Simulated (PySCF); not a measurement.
Gas-phase reaction: 4 BH3 + 3 C4H8 (trans-2-butene) ⇌ 4 B(CH3)3

Computed with PySCF and rigid-rotor harmonic-oscillator thermochemistry at 1 bar. † marks an energy on the PBE0/def2-TZVP geometry and frequencies; other levels use their own. MP2 and CCSD(T) freeze the core. All species are closed-shell singlets. B3LYP is the form with VWN-RPA correlation. Methyl groups turn as free rotors in B(CH3)3. MP2 isn't extrapolated to the basis-set limit; its ΔH°(298 K) is -837.0 kJ in def2-SVP and -846.9 kJ in def2-TZVPP. CCSD(T) isn't extrapolated to the basis-set limit. The harmonic model lacks anharmonicity and excited electronic states, which grow with temperature; levels with a mode under 35 cm⁻¹ are left out. Internal rotation in C4H8 (trans-2-butene) is treated as a harmonic vibration of one conformer, which makes the entropy rough.

| level | ΔE electronic, kJ | ΔH°(298 K), kJ | ΔS°(298 K), J/K | ΔG°(600 K), kJ |
|---|---|---|---|---|
| B3LYP/def2-TZVP† | -824 | -788 | -359 | -570 |
| CCSD(T)/def2-SVP† | -830 | -794 | -359 | -576 |
| HF/def2-TZVP† | -730 | -693 | -359 | -475 |
| MP2/def2-SVP† | -874 | -837 | -359 | -619 |
| MP2/def2-TZVPP† | -884 | -847 | -359 | -629 |
| PBE/def2-SVP | -934 | -897 | -361 | -678 |
| PBE/def2-TZVP† | -908 | -872 | -359 | -654 |
| r2SCAN/def2-TZVP† | -935 | -898 | -359 | -681 |
| LDA/def2-TZVP† | -1056 | -1020 | -359 | -802 |
| ωB97M-V/def2-TZVP† | -901 | -864 | -359 | -646 |
| ωB97X-V/def2-TZVP† | -891 | -855 | -359 | -637 |
ΔH° is lowest at LDA/def2-TZVP† and highest at HF/def2-TZVP†. No reference value is set beside these.
